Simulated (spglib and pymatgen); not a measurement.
Space group Pnma (No. 62); a = 5.9332 Å, b = 7.0065 Å, c = 4.8001 Å, α = β = γ = 90.00°

```
atom  site  symmetry       x       y       z
----  ----  --------  ------  ------  ------
Tl      4c       .m.  0.3702  0.2500  0.0402
F       8d         1  0.1636  0.0667  0.3424
F       4c       .m.  0.0337  0.2500  0.8721
```

Problem. Generate every atomic position in the conventional cell.

Solution. 16 atoms, in fractional coordinates:

```
atom       x       y       z
----  ------  ------  ------
Tl    0.1298  0.7500  0.5402
Tl    0.3702  0.2500  0.0402
Tl    0.6298  0.7500  0.9598
Tl    0.8702  0.2500  0.4598
F     0.1636  0.0667  0.3424
F     0.1636  0.4333  0.3424
F     0.3364  0.5667  0.8424
F     0.3364  0.9333  0.8424
F     0.6636  0.0667  0.1576
F     0.6636  0.4333  0.1576
F     0.8364  0.5667  0.6576
F     0.8364  0.9333  0.6576
F     0.0337  0.2500  0.8721
F     0.4663  0.7500  0.3721
F     0.5337  0.2500  0.6279
F     0.9663  0.7500  0.1279
```

The structure is the DFT-relaxed one (GGA, GGA+U or r2SCAN) of Materials Project entry mp-2632. Analysis: spglib and pymatgen, 0.01 Å.
